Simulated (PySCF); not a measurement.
Gas-phase reaction: 2 AgF = Ag₂ + 2 F

Computed with PySCF and rigid-rotor harmonic-oscillator thermochemistry at 1 bar. † marks an energy on the PBE0/def2-TZVP geometry and frequencies. MP2 and CCSD(T) freeze the core. Open shells (unrestricted): F (multiplicity 2); the rest are closed-shell singlets. Spin-orbit splitting is ignored; it lowers the true energy and changes the entropy of F. Ag: scalar-relativistic def2 core potential, no spin-orbit coupling. MP2 isn't extrapolated to the basis-set limit. CCSD(T) isn't extrapolated to the basis-set limit. Warning, large T1 diagnostic: AgF (CCSD(T)/def2-TZVPP†).

HF/def2-TZVP† gives ΔH°(298 K) = 274 kJ.

Task: What do r2SCAN/def2-TZVP†, CCSD(T)/def2-TZVPP†, MP2/def2-TZVPP† give?

Result: r2SCAN/def2-TZVP†: 482 kJ; CCSD(T)/def2-TZVPP†: 473 kJ; MP2/def2-TZVPP†: 505 kJ. For scale, ΔH°(298 K) is 274 kJ at this level, 512 kJ at ωB97M-V/def2-TZVP†, and runs from 274 to 603 kJ over the 18 levels computed.
